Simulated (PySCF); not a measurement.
Gas-phase reaction: 2 H2BNH2 + 2 SN → 2 BH3 + H2S2 + 2 N2

Computed with PySCF and rigid-rotor harmonic-oscillator thermochemistry at 1 bar. † marks an energy on the PBE0/def2-TZVP geometry and frequencies; other levels use their own. Open shells (unrestricted): SN (multiplicity 2); the rest are closed-shell singlets. Spin-orbit splitting is ignored; it lowers the true energy and changes the entropy of SN. H2BNH2: computed as isolated molecules; such fragments, hydroxides, amides, oligomers or adducts are transient or little studied in the gas.

ωB97X-V/def2-TZVP† gives ΔH°(298 K) = -194 kJ.

Q: What do PBE0/def2-SVP†, PBE/def2-SVP, M06-2X/def2-TZVP† give?

A: PBE0/def2-SVP†: -139 kJ; PBE/def2-SVP: -110 kJ; M06-2X/def2-TZVP†: -192 kJ. For scale, ΔH°(298 K) is -194 kJ at this level, -182 kJ at ωB97M-V/def2-TZVP†, and runs from -194 to 93 kJ over the 14 levels computed.
